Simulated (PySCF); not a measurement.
dichlorodifluoromethane (CCl₂F₂), singlet, at a GFN2-xTB geometry. Base run: CAMB3LYP/def2-SVP in PySCF.

Geometry (Å):
```xyz
5

F     -0.0757    -1.1844    -1.0079
C     -0.0277    -0.3389     0.0179
F     -0.1087    -1.0687     1.1272
Cl    -1.4052     0.7740    -0.0637
Cl     1.5126     0.5384    -0.0058
```
All else is at PySCF's defaults.
Base energy -1157.66672 Eh.

The base run was repeated with changes; each row names its change, and settings that it needs were set with it.

```
change                                ΔE vs base (mEh)  grid points  electrons on the grid
------------------------------------  ----------------  -----------  ---------------------
base                                             0.000        80408               58.00000
grids.radi_method = mura_knowles                 0.000        75872               58.00000
grids.level = 0                                  123.8         6512               57.97876
grids.level = 4                                  0.003       143664               58.00000
grids.prune = off                                0.000       137392               58.00000
grids.level = 5                                  0.003       216832               58.00000
grids.radi_method = delley                       0.000        84320               58.00000
grids.prune = dft.gen_grid.sg1_prune             0.018        32016               58.00025
grids.atom_grid = (150, 974)                     0.003       385744               58.00000
grids.level = 7                                  0.003       435184               58.00000
grids.radi_method = gauss_chebyshev              0.000        78784               58.00000
```
